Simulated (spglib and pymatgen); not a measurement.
# LiVCuO4 structure problem

Data:

```
LiVCuO4
1.0
   -2.87579     3.10440     4.35958
    2.87579    -3.10440     4.35958
    2.87579     3.10440    -4.35958
Li V Cu O
2 2 2 8
Direct
  0.50000   0.50000   0.00000
  0.00000   0.50000   0.50000
  0.03956   0.78956   0.25000
  0.96044   0.21044   0.75000
  0.50000   0.50000   0.50000
  0.50000   0.00000   0.00000
  0.15348   0.65616   0.00268
  0.84652   0.34384   0.99732
  0.15348   0.15080   0.49732
  0.84652   0.84920   0.50268
  0.31766   0.27211   0.04555
  0.68234   0.72789   0.95445
  0.72656   0.27211   0.45445
  0.27344   0.72789   0.54555
```

Task: Find the space group, the conventional cell and the occupied Wyckoff positions.

Result: Orthorhombic, point group mmm, Pearson symbol oI28; the primitive cell holds 14 atoms. Sites, in one of the equivalent choices of origin:

Space group Imma (No. 74); a = 5.7516 Å, b = 6.2088 Å, c = 8.7192 Å, α = β = γ = 90.00°

| atom | site | symmetry | x | y | z |
|---|---|---|---|---|---|
| Li | 4b | 2/m.. | 0.0000 | 0.0000 | 0.5000 |
| V | 4e | mm2 | 0.0000 | 0.2500 | 0.2104 |
| Cu | 4d | .2/m. | 0.2500 | 0.2500 | 0.7500 |
| O | 8i | .m. | 0.2473 | 0.2500 | 0.0965 |
| O | 8h | m.. | 0.0000 | 0.0455 | 0.7279 |

Structure: Materials Project mp-1105144, relaxed with DFT. (spglib and pymatgen; tolerance 0.01 Å.)
